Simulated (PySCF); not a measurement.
Gas-phase reaction: SnH₂ + Cl₂ ⇌ SnCl₂ + H₂

Method: PySCF energies (xtb for GFN2) plus ideal-gas RRHO corrections (1 bar). † marks an energy on the PBE0/def2-TZVP geometry and frequencies; other levels use their own. MP2 and CCSD(T) freeze the core. All species are closed-shell singlets. Sn: scalar-relativistic def2 core potential, no spin-orbit coupling. SnH₂: computed as isolated molecules; such fragments, hydroxides, amides, oligomers or adducts are transient or little studied in the gas. MP2 isn't extrapolated to the basis-set limit. CCSD(T) isn't extrapolated to the basis-set limit.

PBE0/def2-QZVP† gives ΔH°(298 K) = -441 kJ.

Problem. What do MP2/def2-TZVPP†, CCSD(T)/def2-SVP†, GFN2-xTB give?

Solution. MP2/def2-TZVPP†: -471 kJ; CCSD(T)/def2-SVP†: -434 kJ; GFN2-xTB: -360 kJ. For scale, ΔH°(298 K) is -441 kJ at this level, -441 kJ at ωB97M-V/def2-TZVP†, and runs from -471 to -360 kJ over the 18 levels computed.
